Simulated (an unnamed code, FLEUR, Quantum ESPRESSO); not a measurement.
## Code comparison for YbMg₂Bi₂ (P1, 5 atoms in the cell)

Self-consistent single point.

```
CELL_PARAMETERS angstrom
      4.78954     0.00000     0.00000
     -2.39477     4.14786     0.00000
      0.00000     0.00000     7.70025
ATOMIC_POSITIONS crystal
  Yb 0.00149 0.00825 0.99994
  Mg 0.64574 0.31437 0.37502
  Mg 0.34476 0.66773 0.61323
  Bi 0.66431 0.33540 0.77587
  Bi 0.34369 0.67425 0.23594
```

All programs got the same cell, k-point mesh and kind of occupations (in the unnamed code's words: kpoints.mp_grid.grid = 4 4 2; scf.occupations.method = fermi_dirac; scf.occupations.width = 0.02 eV); potentials, basis and cutoffs are each program's usual ones.

| code | model | pressure (GPa) | largest force (eV/Å) | cutoff |
|---|---|---|---|---|
| unnamed code | PBEsol, PAW files made with PBE | -1.59 | 0.579 | default |
| FLEUR | PBEsol, all-electron FLAPW (FLEUR), scalar-relativistic valence | – | 0.579 | Kmax 4 1/bohr |
| Quantum ESPRESSO | PBEsol, SSSP 1.1.2 efficiency (PBE) pseudopotentials | -1.81 | 0.591 | 50 Ry |

Size of the force on each atom (eV/Å): Sizes of forces hide their directions.

```csv
code,Yb1,Mg2,Mg3,Bi4,Bi5
unnamed code,0.053,0.388,0.579,0.425,0.374
FLEUR,0.054,0.394,0.579,0.442,0.375
Quantum ESPRESSO,0.050,0.383,0.591,0.393,0.385
```

A dash marks a value that a program does not give, or that is left out as unsure.

The spread over the programs that give each value: pressure within 0.22 GPa; largest force within 0.012 eV/Å.

The starting cell comes from a database of computed structures (which also holds hypothetical and non-ambient phases and stackings), without a prior relaxation at this level. Its atoms were displaced at random from the sites of space group no. 164. On the unnamed code's run: Spin-orbit coupling is off. Spin polarisation is off. Without a gap this mesh is coarse (it stands for a supercell whose shortest vector is 15 Å).

### Question
Why do the programs differ, and what cannot be compared?

### Answer
Differences of this kind can come from the potentials, where these differ, and from what each basis and cutoff leave unconverged. The valence holds different numbers of electrons (unnamed code 74, FLEUR 74, Quantum ESPRESSO 58). The zero of total energies and Fermi levels follows the potentials and each program's conventions, so they are not compared here. FLEUR treats all electrons, but the usual bases taken here (sphere radii, linearisation, local orbitals, empty states) were not tested for convergence, so the values are no reference for the others. The unnamed code's pressure is given at a fixed set of plane waves, as the other plane-wave codes print theirs.

The shared mesh is coarse (it stands for a supercell whose shortest vector is 15 Å), so the values are not converged in it.

Left out of this page: CP2K (unsound by tests on forces, stress, charge or solver warnings); Elk (not drawn, or without a comparable value).

Keys are those of the unnamed code.
